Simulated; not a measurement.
The gradient vanishes at this geometry of C3Ti3 (point group D3h).

```xyz
6

Ti     1.8411     0.0020     0.0000
C      0.9038     1.5693     0.0000
Ti    -0.9223     1.5935     0.0000
C     -1.8110    -0.0019     0.0000
Ti    -0.9188    -1.5954     0.0000
C      0.9072    -1.5674     0.0000
```
Charge 0, spin multiplicity 1.

Problem. Is this stationary point a minimum or a saddle point for PBE0-D3(BJ)/def2-TZVP, restricted as run? Give the evidence from the Hessian.

Solution. Saddle of order 3, 185i, 96i, 96i cm⁻¹. Vibrational wavenumbers (cm⁻¹): 185i, 96i, 96i, 148, 148, 399, 478, 620, 620, 666, 1012, 1013. The lowest imaginary mode moves mainly C4, C2, C6. Stepping along it and relaxing lowers the energy by 1.68 kcal/mol: the network is kept, and the end is three-dimensional, 9 bonds (3 C with 2 neighbours, 3 Ti with 4 neighbours) (that point against this one: Ti–Ti 3.09 against 3.19 Å; C–Ti–C–Ti torsions 29° against 0°), and the point group is then C3v (minimum). The finite-difference Hessian keeps the D3 coordination weights fixed. Another start of this set ends 46.5 kcal/mol lower than the final point (three-dimensional, 12 bonds (2 C with 3 neighbours, 1 C with 5 neighbours, 2 Ti with 4 neighbours, 1 Ti with 5 neighbours); Cs). The multiplicity was held at 1; other spin states were not compared, and one may lie lower.
